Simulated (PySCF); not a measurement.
Gas-phase reaction: 3 AlCH3 ⇌ 3 AlH + C3H6 (cyclic)

Method: PySCF energies (xtb for GFN2) plus ideal-gas RRHO corrections (1 bar). † marks an energy on the PBE0/def2-TZVP geometry and frequencies; other levels use their own. MP2 and CCSD(T) freeze the core. All species are closed-shell singlets. AlCH3: computed as isolated molecules; such fragments, hydroxides, amides, oligomers or adducts are transient or little studied in the gas. MP2 isn't extrapolated to the basis-set limit; its ΔH°(298 K) is 242.6 kJ in def2-SVP and 265.8 kJ in def2-TZVPP. CCSD(T) isn't extrapolated to the basis-set limit; its ΔH°(298 K) is 232.2 kJ in def2-SVP and 255.8 kJ in def2-TZVPP. The harmonic model lacks anharmonicity and excited electronic states, which grow with temperature; levels with a mode under 35 cm⁻¹ are left out.

ΔH° and ΔS° at 298 K: BLYP/def2-TZVP† 253 kJ, 80 J/K; CCSD(T)/def2-TZVPP† 256 kJ, 80 J/K; GFN2-xTB 29 kJ, 72 J/K; MP2/def2-TZVPP† 266 kJ, 80 J/K; PBE/def2-SVP 250 kJ, 78 J/K.

Q: With the heat capacities included, give log10 K (1 bar) at 500, 600, 1000, 1200, 1600 K from BLYP/def2-TZVP†, CCSD(T)/def2-TZVPP†, GFN2-xTB, MP2/def2-TZVPP†, PBE/def2-SVP.

A: 
| T (K) | BLYP/def2-TZVP† | CCSD(T)/def2-TZVPP† | GFN2-xTB | MP2/def2-TZVPP† | PBE/def2-SVP |
|---|---|---|---|---|---|
| 500 | -22.3 | -22.6 | 0.7 | -23.7 | -22.1 |
| 600 | -17.9 | -18.2 | 1.2 | -19.1 | -17.8 |
| 1000 | -9.2 | -9.3 | 2.1 | -9.9 | -9.1 |
| 1200 | -7.0 | -7.1 | 2.3 | -7.6 | -7.0 |
| 1600 | -4.3 | -4.4 | 2.7 | -4.7 | -4.2 |
